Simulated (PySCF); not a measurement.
Isomers of C2H5B. All species are isolated molecules in the gas phase. One relaxed conformer stands for each flexible species; it need not be the lowest. Strings in code marks are SMILES.

Computed with B3LYP-D3(BJ)/def2-TZVP // PBE0-D4/def2-TZVP (PySCF 2.14.0). B3LYP has the VWN-RPA correlation part, as in Gaussian. Excitations are Tamm–Dancoff values on a coarser integration grid. The basis has no diffuse functions, so Rydberg states are missing or too high.

| species | S1 excitation (TDA) (eV) | HOMO–LUMO gap (eV) | dipole moment (D) |
|---|---|---|---|
| `B1CC1` | 4.13 | 5.68 | 0.21 |
| `[H]/B=C/C` | 2.92 | 4.49 | 0.20 |
| `BC=C` | 5.28 | 5.97 | – |
| `B(C)=C` | 3.48 | 5.06 | 1.72 |
